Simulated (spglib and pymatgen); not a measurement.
# FeWClO4 in P4/nmm

Space group P4/nmm, origin choice 1 (No. 129); a = b = 6.800 Å, c = 5.577 Å, α = β = γ = 90.00°

```csv
atom,site,symmetry,x,y,z
Fe,2c,4mm,0.0000,0.5000,0.2722
W,2a,-4m2,0.0000,0.0000,0.0000
Cl,2c,4mm,0.5000,0.0000,0.3256
O,8i,.m.,0.0000,0.2163,0.1898
```

The cell is strained by -2 % along [001]; perpendicular directions and fractional coordinates are kept.

Q: Give the symmetry of the changed crystal and its independent sites.

A: Tetragonal, point group 4/mmm (order 16, from 16), Pearson symbol tP14. Sites in one of the equivalent settings:

Space group P4/nmm, origin choice 1 (No. 129); a = b = 6.800 Å, c = 5.465 Å, α = β = γ = 90.00°

```csv
atom,site,symmetry,x,y,z
Fe,2c,4mm,0.0000,0.5000,0.2722
W,2a,-4m2,0.0000,0.0000,0.0000
Cl,2c,4mm,0.5000,0.0000,0.3256
O,8i,.m.,0.0000,0.2163,0.1898
```

Structure: Materials Project mp-556603, relaxed with DFT. By spglib and pymatgen, symprec 0.01 Å.
